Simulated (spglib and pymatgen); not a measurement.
Space group P6₃mc (No. 186); a = 4.4787 Å, b = 4.4787 Å, c = 7.2100 Å, α = 90.00°, β = 90.00°, γ = 120.00°

```
atom  site  symmetry       x       y       z
----  ----  --------  ------  ------  ------
Er      2a       3m.  0.0000  0.0000  0.4980
Cu      2b       3m.  0.6667  0.3333  0.3266
Sn      2b       3m.  0.3333  0.6667  0.2284
```

Task: List the strongest reflections for neutron radiation (λ = 1.5401 Å).

Result: Simulated powder pattern, neutron, λ = 1.5401 Å (kinematic, ideal powder, no thermal factors, coherent scattering alone; the 30 strongest lines at most, above 1 %, up to 2θ = 90°):

```json
[
 {"2θ (°)": "24.67", "I/Imax (%)": "5.4", "hkl": "(0002)"},
 {"2θ (°)": "26.06", "I/Imax (%)": "14", "hkl": "(1 0 -1 1)"},
 {"2θ (°)": "33.91", "I/Imax (%)": "100", "hkl": "(1 0 -1 2)"},
 {"2θ (°)": "40.23", "I/Imax (%)": "100", "hkl": "(1 1 -2 0)"},
 {"2θ (°)": "44.29", "I/Imax (%)": "33", "hkl": "(1 0 -1 3)"},
 {"2θ (°)": "47.76", "I/Imax (%)": "9.6", "hkl": "(1 1 -2 2)"},
 {"2θ (°)": "48.56", "I/Imax (%)": "4.6", "hkl": "(2 0 -2 1)"},
 {"2θ (°)": "50.58", "I/Imax (%)": "5.8", "hkl": "(0004)"},
 {"2θ (°)": "53.60", "I/Imax (%)": "45", "hkl": "(2 0 -2 2)"},
 {"2θ (°)": "56.21", "I/Imax (%)": "11", "hkl": "(1 0 -1 4)"},
 {"2θ (°)": "61.36", "I/Imax (%)": "20", "hkl": "(2 0 -2 3)"},
 {"2θ (°)": "64.83", "I/Imax (%)": "5.8", "hkl": "(2 1 -3 1)"},
 {"2θ (°)": "66.52", "I/Imax (%)": "23", "hkl": "(1 1 -2 4)"},
 {"2θ (°)": "69.09", "I/Imax (%)": "61", "hkl": "(2 1 -3 2)"},
 {"2θ (°)": "69.46", "I/Imax (%)": "26", "hkl": "(1 0 -1 5)"},
 {"2θ (°)": "71.36", "I/Imax (%)": "8.1", "hkl": "(2 0 -2 4)"},
 {"2θ (°)": "73.11", "I/Imax (%)": "39", "hkl": "(3 0 -3 0)"},
 {"2θ (°)": "75.94", "I/Imax (%)": "29", "hkl": "(2 1 -3 3)"},
 {"2θ (°)": "78.51", "I/Imax (%)": "4.6", "hkl": "(3 0 -3 2)"},
 {"2θ (°)": "79.71", "I/Imax (%)": "3.1", "hkl": "(0006)"},
 {"2θ (°)": "83.44", "I/Imax (%)": "21", "hkl": "(2 0 -2 5)"},
 {"2θ (°)": "84.27", "I/Imax (%)": "5.9", "hkl": "(1 0 -1 6)"},
 {"2θ (°)": "85.23", "I/Imax (%)": "13", "hkl": "(2 1 -3 4)"},
 {"2θ (°)": "86.90", "I/Imax (%)": "32", "hkl": "(2 2 -4 0)"}
]
```

Coordinates from mp-1206800 of the Materials Project (computed, not measured). Analysis: spglib and pymatgen, 0.01 Å.
